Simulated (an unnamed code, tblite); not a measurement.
Potential energy curve for SMILES FC (CH3F). The C1–H5 bond (C1 also carries F, H, H; H5 carries nothing else) is varied alone, starting from the PBE0/def2-TZVP optimised geometry.

Levels of theory: GFN2-xTB, 300 K electronic temperature (tblite); MRCISD+Q = unnamed code with FIC MRCISD+Q on CASSCF(2,2)/cc-pVDZ, frozen core.

Energies relative to the lowest point of each curve near equilibrium, in kcal/mol; the last columns give the difference from MRCISD+Q:

```
R / Å  GFN2-xTB  MRCISD+Q  GFN2-xTB − MRCISD+Q
-----  --------  --------  -------------------
0.87       29.6      34.7                 -5.1
0.92       15.6      19.2                 -3.7
0.98        5.6       7.7                 -2.1
1.03        1.5       2.5                 -0.9
1.06        0.4       0.8                 -0.4
1.09        0.0       0.0                  0.0
1.13        0.5       0.1                  0.4
1.16        1.5       0.9                  0.6
1.18        2.4       1.7                  0.7
1.27        8.2       7.5                  0.7
1.34       14.0      13.6                  0.4
1.48       27.2      27.7                 -0.5
1.65       44.1      45.1                 -0.9
1.79       57.5      58.1                 -0.6
1.93       69.9      69.5                  0.4
2.20       90.3      86.1                  4.2
2.41      102.6      94.5                  8.1
2.65      113.4     100.5                 12.9
3.00      123.7     104.9                 18.8
3.28      128.5     106.3                 22.1
3.85      132.2     107.3                 24.9
```

GFN2-xTB is furthest from MRCISD+Q at 3.85 (24.9 kcal/mol, above); its mean absolute difference over the points is 5.2 kcal/mol.
